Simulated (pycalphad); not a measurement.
Source of the numbers: pycalphad with the COST 507 light-alloy database (1999); pressure 1 atm. These are 1990s assessments: newer ones move some temperatures and phases. Phase fractions are per mole of atoms.

Give the equilibrium state of Sn-0.679Al (wt.%) at 500 K.

bct (Sn), fraction 0.980, with 0.22 Al wt.%; fcc, fraction 0.020, with 99.98 Al wt.%.

Give the equilibrium state of Sn-0.679Al (wt.%) at 510 K.


```
T = 510.00 K, P = 101325 Pa, N = 1 mol of atoms
G = -27649 J/mol, H = 13452 J/mol, S = 80.59 J/(mol K)  (SER reference)
chemical potentials (J/mol): Sn -28000, Al -15997
phase             fraction      x(Sn)      x(Al)
LIQUID              0.9923     0.9784     0.0216
FCC_A1              0.0077   4.58e-05     1.0000
```

FCC_A1 is fcc.
